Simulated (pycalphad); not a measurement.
## Effect of Sn content in Zn-Sn

All values are pycalphad results on the COST 507 light-alloy database (1999) (1 atm), not direct measurements. These are 1990s assessments: newer ones move some temperatures and phases. Amounts are mole fractions of atoms.

```tsv
alloy	liquidus (K)	first solid	solidus (K)	phases at 500 K
Zn-16.2Sn (at.%)	649	hcp (Zn)	472	hcp (Zn) 0.80, liquid 0.20
Zn-32.4Sn (at.%)	636	hcp (Zn)	472	hcp (Zn) 0.60, liquid 0.40
Zn-48.6Sn (at.%)	611	hcp (Zn)	472	liquid 0.60, hcp (Zn) 0.40
Zn-64.8Sn (at.%)	567	hcp (Zn)	472	liquid 0.80, hcp (Zn) 0.20
```
